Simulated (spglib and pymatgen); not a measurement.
Total pair distribution g(r) of the ideal crystal, all pairs weighted alike, broadened by a Gaussian of σ = 0.08 Å:

(r (Å), g(r)): (2.7, 0.00); (2.8, 0.03); (2.9, 0.88); (3.0, 5.35); (3.1, 6.86); (3.2, 1.85); (3.3, 0.15); (3.4, 0.89); (3.5, 3.70); (3.6, 3.23); (3.7, 0.59); (3.8, 0.02); (3.9, 0.00); (4.0, 0.00); (4.1, 0.00); (4.2, 0.00); (4.3, 0.00); (4.4, 0.00); (4.5, 0.00); (4.6, 0.00); (4.7, 0.00); (4.8, 0.13); (4.9, 1.62); (5.0, 4.18); (5.1, 2.27); (5.2, 0.26); (5.3, 0.01); (5.4, 0.00); (5.5, 0.00); (5.6, 0.02); (5.7, 0.54); (5.8, 3.89); (5.9, 5.90); (6.0, 2.29)

Q: Pick the candidate that matches the pair distribution.
(A) DyZn, Pm-3m (No. 221), a = b = c = 3.5450 Å, α = β = γ = 90.00°
(B) Dy3Zn11, Immm (No. 71), a = 4.3361 Å, b = 8.7309 Å, c = 12.8122 Å, α = β = γ = 90.00°
(C) ZnS, P6₃mc (No. 186), a = b = 3.8089 Å, c = 12.4526 Å, α = β = 90.00°, γ = 120.00°
(D) DyZn12, I4/mmm (No. 139), a = b = 8.7670 Å, c = 5.1014 Å, α = β = γ = 90.00°

A: A, DyZn, Pm-3m (No. 221), a = b = c = 3.5450 Å, α = β = γ = 90.00°

Other candidates: DyZn12, DFT-relaxed, Materials Project mp-1104551; Dy3Zn11, DFT-relaxed, Materials Project mp-1104161; ZnS, DFT-relaxed, Materials Project mp-10281.

Structure: Materials Project mp-2303, relaxed with DFT. Analysis: spglib and pymatgen, 0.01 Å.
